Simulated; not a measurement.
## Unnamed-code run on the (001) slab of Au (cut from a parent of space group no. 225; 4 atoms in the cell): self-consistent single point

Method: PBEsol, PAW files made with PBE (plane waves; the unnamed code).

The input file:

Input for the unnamed code:
```yaml
crystal:
  lattice:
    - [2.876341, 0.000000, 0.000000]
    - [-2.876341, 2.876341, 0.000000]
    - [0.000000, 0.000000, 20.101599]
  atoms:
    - { symbol: Au, position_ang: [0.000000, 0.000000, 9.033799] }
    - { symbol: Au, position_ang: [-1.438171, 1.438171, 7.000000] }
    - { symbol: Au, position_ang: [0.000000, 0.000000, 13.101599] }
    - { symbol: Au, position_ang: [-1.438171, 1.438171, 11.067699] }
basis:
  ecutwfc: 30.9 Ry
kpoints:
  mp_grid: { grid: [15, 15, 1] }
hamiltonian:
  xc: pbesol
  pseudopotentials: { paw: { folder: ./paw }, kind: paw }
scf:
  occupations: { method: fermi_dirac, width: 0.0073 Ry }
output:
  forces: true
  eigenvalues: true
  stress: true
```

Log, with long lists cut:

```
WARN the atoms were moved onto the symmetric positions of the space group found under crystal.symmetry.tolerance 1.0e-5 (fractional …
WARN dft: RAYON_NUM_THREADS=1 ignored (pool sized by the plan → 1); use --threads N
Pseudopotentials: kind: paw
Pseudopotential: Au, paw, valence charge 19
Crystal: 4 atoms, lattice volume = 166.307 Å³
Basis set: ecut = 420.4159175005146 eV, 3255 PW (Γ), exchange–correlation on 40×60×270 points (8 copies of the dense FFT grid, shifted against one another)
Bands: 46, of which v1, the nominal top of the filled ones, is band 38 counted from 1 (37 counted from 0)
Symmetry: 16 space group operations
Space group: P4/nmm (ITA 129), of the structure as read, at distance tolerance 5.5e-5 Å
k-points: 36 of 225
PAW frozen core: Au, regenerated for the run's functional, and the local potential with it
Initial density: superposition of atomic densities (neutral atoms: chi_scale 0, normalization atom)
Initial wavefunctions: pseudopotential atomic-orbital guess
Eigensolver: davidson
Functional: x = pbesol(κ = 0.804, μ = 0.12345679012345678), c = pbesol(β = 0.046)
SCF iter   1: F=—  HF=-52035.338421 eV  |F-HF|=—  |Δ(HF+E_count)|=         —  Δρ=4.60e-2  dr2=4.29e0  ethr=3.10e-3  ⟨swp⟩=7.5  Hψ=6948  notcnv=0  defer=11
all-band conjugate gradients solve this SCF's bands
preconditioner: auto → LDOS
SCF iter   2: F=—  HF=-52035.400070 eV  |F-HF|=—  |Δ(HF+E_count)|=   6.16e-2  Δρ=4.80e-2  dr2=3.82e0  ethr=3.10e-3  ⟨swp⟩=3.0  Hψ=4282  notcnv=0  defer=51
SCF iter   3: F=—  HF=-52034.156847 eV  |F-HF|=—  |Δ(HF+E_count)|=    1.24e0  Δρ=3.35e-3  dr2=2.91e-2  ethr=3.10e-3  ⟨swp⟩=2.3  Hψ=3372  notcnv=0  defer=58
SCF iter   4: F=—  HF=-52034.147963 eV  |F-HF|=—  |Δ(HF+E_count)|=   8.88e-3  Δρ=9.94e-4  dr2=4.76e-3  ethr=3.83e-5  ⟨swp⟩=3.2  Hψ=3309  notcnv=0  defer=58
SCF iter   5: F=—  HF=-52034.147434 eV  |F-HF|=—  |Δ(HF+E_count)|=   5.29e-4  Δρ=4.30e-4  dr2=3.55e-4  ethr=6.26e-6  ⟨swp⟩=2.0  Hψ=2445  notcnv=0  defer=58
SCF iter   6: F=—  HF=-52034.147439 eV  |F-HF|=—  |Δ(HF+E_count)|=   4.96e-6  Δρ=1.50e-4  dr2=2.78e-5  ethr=4.67e-7  ⟨swp⟩=2.6  Hψ=2743  notcnv=0  defer=58
SCF iter   7: F=—  HF=-52034.147344 eV  |F-HF|=—  |Δ(HF+E_count)|=   9.50e-5  Δρ=2.98e-5  dr2=1.30e-6  ethr=3.66e-8  ⟨swp⟩=2.2  Hψ=2485  notcnv=0  defer=58
SCF iter   8: F=—  HF=-52034.147345 eV  |F-HF|=—  |Δ(HF+E_count)|=   8.53e-7  Δρ=9.13e-6  dr2=1.41e-7  ethr=1.71e-9  ⟨swp⟩=2.1  Hψ=2477  notcnv=0  defer=58
SCF iter   9: F=-52034.147345 eV  HF=-52034.147345 eV  |F-HF|=1.96e-8  |Δ(HF+E_count)|=   3.23e-8  Δρ=3.33e-6  dr2=1.11e-8  ethr=1.32e-10  ⟨swp⟩=14.0  Hψ=7926  notcnv=0
SCF 1 converged in 9 iterations: F = -52034.147345 eV  dr2 = 1.11e-8
SCF converged after 9 iterations
Free energy (F): -52034.147345 eV
Harris-Foulkes:  -52034.147345 eV  (|F-HF|=1.96e-8)
Internal energy: -52034.109967 eV  (E = F + TS)
E sigma→0 (E₀):  -52034.128656 eV
Entropy (-TS):   -0.037378 eV (-9.344 meV/atom)
Fermi energy:    5.207040 eV
--- Per-component energies (eV) ---
  E_band       = -1974.281085
  E_kinetic    = 2310.176940
  E_local      = -83903.042095  (includes V_loc(G=0)·N_el)
  E_nonlocal   = 406.840569
  E_hartree    = 40923.381042
  E_xc         = -853.386623
  E_vxc        = -1040.058469  (∫ρ·V_xc dr)
  E_paw        = -38362.629821  (= ΣΔE_a)
  E_vpaw       = -1594.982942  (= ΣTr[D̂ρ^β])
  E_aug_tail   = 0.006609  (compensation charges beyond the density's cutoff)
  E_ewald      = 27443.305304
  E_core_change = 1.238108  (= ΣΔE_core)
  E_smearing   = -0.037378  (= −TS)
  E_closure    = -0.000000  (closes the sum)
  Σ components = -52034.147345   (vs F -52034.147345, Δ=0.00e0)
--- Forces (eV/Å), atoms counted from 1 ---
  atom   1  Au     0.00000000    -0.00000000    -0.13158565
  atom   2  Au     0.00000000     0.00000000     0.05928785
  atom   3  Au     0.00000000     0.00000000    -0.05928785
  atom   4  Au     0.00000000     0.00000000     0.13158565
  max |Σ_I F_I| component: 0.00e0 eV/Å
--- Stress (GPa, compression-positive) ---
       -2.413770       0.000000       0.000000
        0.000000      -2.413770       0.000000
        0.000000       0.000000      -0.090681
  P = ⅓ Tr σ = -1.6394 GPa (-16.394 kbar)
  The stress holds the Pulay correction. Without it, at fixed plane waves, as pw.x and ABINIT print it: P = -1.6586 GPa
--- Band table (eV; the first three rows and the last of 36) ---
  k-point 0: bands = ["-100.3106", "-100.3022", "-99.7916", "-99.7916", "-51.6926", "-51.5927", "-51.5927", "-51.5837", "-51.5482", "-51.5482", "-51.0722", "-51.0722", "-51.0721", "-51.0721", "-51.0643", "-51.0630", "-4.1261", "-2.5255", "-1.4914", [...]
  k-point 1: bands = ["-100.3103", "-100.3021", "-99.7915", "-99.7915", "-51.6914", "-51.6032", "-51.5918", "-51.5788", "-51.5536", "-51.5483", "-51.0773", "-51.0773", "-51.0719", "-51.0718", "-51.0638", "-51.0627", "-4.0260", "-2.4410", "-1.4221", [...]
  k-point 2: bands = ["-100.3095", "-100.3018", "-99.7910", "-99.7910", "-51.6886", "-51.6223", "-51.5891", "-51.5755", "-51.5683", "-51.5484", "-51.0919", "-51.0917", "-51.0708", "-51.0708", "-51.0625", "-51.0618", "-3.7363", "-2.2184", "-1.2679", [...]
  k-point 35: bands = ["-100.2981", "-100.2980", "-99.7834", "-99.7834", "-51.7130", "-51.7130", "-51.6500", "-51.6481", "-51.6122", "-51.6100", "-51.1796", "-51.1796", "-51.1793", "-51.1793", "-51.0486", "-51.0486", "-1.4449", "-1.4346", "-1.1313", [...]
```

The run converged in 9 iterations.

The starting cell has typed, rounded lattice constants, without a prior relaxation at this level. The slab is cut from that crystal, and its faces are unrelaxed. Its lattice was rescaled by up to half a per cent. Spin-orbit coupling is off.
